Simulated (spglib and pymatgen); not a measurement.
```yaml
crystal:
  lattice:
    - [-2.16158, 2.16158, 5.05937]
    - [2.16158, -2.16158, 5.05937]
    - [2.16158, 2.16158, -5.05937]
  atoms:
    - { symbol: Nd, position: [0.00000, 0.00000, 0.00000] }
    - { symbol: Ge, position: [0.37768, 0.37768, 0.00000] }
    - { symbol: Ge, position: [0.62232, 0.62232, 0.00000] }
    - { symbol: Pd, position: [0.25000, 0.75000, 0.50000] }
    - { symbol: Pd, position: [0.75000, 0.25000, 0.50000] }
```

Compute the reciprocal basis b1, b2, b3 (a_i·b_j = 2π δ_ij).

rows in 1/Å:
```
0.0000  1.4534  0.6209
1.4534  0.0000  0.6209
1.4534  1.4534  0.0000
```

Zone volume 2.623 Å⁻³.

Reduce the Γ-centred 12×12×12 Monkhorst–Pack mesh by symmetry and time reversal: how many points are left?

163 of 1728.

Coordinates from mp-4725 of the Materials Project (computed, not measured). (spglib and pymatgen; tolerance 0.01 Å.)
